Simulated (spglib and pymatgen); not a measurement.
Space group I4/mmm (No. 139); a = b = 8.575 Å, c = 17.232 Å, α = β = γ = 90.00°

```tsv
atom	site	symmetry	x	y	z
Ba	16m	..m	0.2296	0.2296	0.1162
Ce	4d	-4m2	0.0000	0.5000	0.2500
Ce	2b	4/mmm	0.0000	0.0000	0.5000
Sb	4e	4mm	0.0000	0.0000	0.2553
Sb	4c	mmm.	0.0000	0.5000	0.0000
O	8j	m2m.	0.2395	0.5000	0.0000
O	4e	4mm	0.0000	0.0000	0.3709
O	16n	.m.	0.0000	0.2389	0.2538
O	8g	2mm.	0.0000	0.5000	0.1198
O	8i	m2m.	0.0000	0.2725	0.0000
O	4e	4mm	0.0000	0.0000	0.1410
```

**Question.** Which lines does a powder of this crystal give with Cu Kα radiation (λ = 1.54184 Å)?

**Answer.** Simulated powder pattern, Cu Kα, λ = 1.54184 Å (kinematic, ideal powder, no thermal factors, no anomalous dispersion; the 30 strongest lines at most, above 1 %, up to 2θ = 90°):

| 2θ (°) | I/Imax (%) | hkl |
|---|---|---|
| 18.59 | 3.7 | (103) |
| 23.17 | 3.7 | (202) |
| 23.77 | 6.6 | (211) |
| 27.90 | 3.2 | (105) |
| 29.39 | 100 | (204) |
| 29.46 | 49 | (220) |
| 31.73 | 5.0 | (301) |
| 36.23 | 3.9 | (224) |
| 41.08 | 3.0 | (323) |
| 41.94 | 15 | (008) |
| 42.15 | 29 | (400) |
| 43.40 | 2.2 | (226) |
| 46.39 | 4.3 | (325) |
| 52.08 | 18 | (228) |
| 52.22 | 35 | (424) |
| 53.71 | 2.5 | (431)+(501) |
| 57.65 | 2.1 | (2 0 10) |
| 58.18 | 3.4 | (521) |
| 60.28 | 2.4 | (505)+(435) |
| 60.98 | 16 | (408) |
| 61.14 | 7.9 | (440) |
| 68.96 | 7.1 | (2 0 12) |
| 69.27 | 6.6 | (604) |
| 69.31 | 6.5 | (620) |
| 76.91 | 7.1 | (448) |
| 78.05 | 2.6 | (529) |
| 84.24 | 7.4 | (4 2 12) |
| 84.42 | 7.1 | (628) |
| 84.53 | 6.9 | (644) |
| 87.53 | 2.2 | (725) |

Structure: Materials Project mp-561045, relaxed with DFT. Worked out with spglib and pymatgen to 0.01 Å.
